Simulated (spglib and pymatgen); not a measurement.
Space group Immm (No. 71); a = 2.8497 Å, b = 4.7325 Å, c = 5.4598 Å, α = 90.00°, β = 90.00°, γ = 90.00°

```csv
atom,site,symmetry,x,y,z
Cr,2a,mmm,0.0000,0.0000,0.0000
B,8l,m..,0.0000,0.1959,0.3421
```

List the spots of the zero-order Laue zone for the beam along [1 -1 0].

one of each Friedel pair, out to 0.90 1/Å (kinematic intensities, thin crystal, no double diffraction; above 0.5 % of the strongest):

```csv
hkl,g (1/Å),d (Å),I (%)
002,0.366,2.730,5.9
110,0.410,2.441,100
112,0.550,1.820,17
1 1 -2,0.550,1.820,17
004,0.733,1.365,0.6
114,0.839,1.191,5.9
1 1 -4,0.839,1.191,5.9
222,0.897,1.114,16
2 2 -2,0.897,1.114,16
```

Structure: Materials Project mp-27710, relaxed with DFT. Worked out with spglib and pymatgen to 0.01 Å.
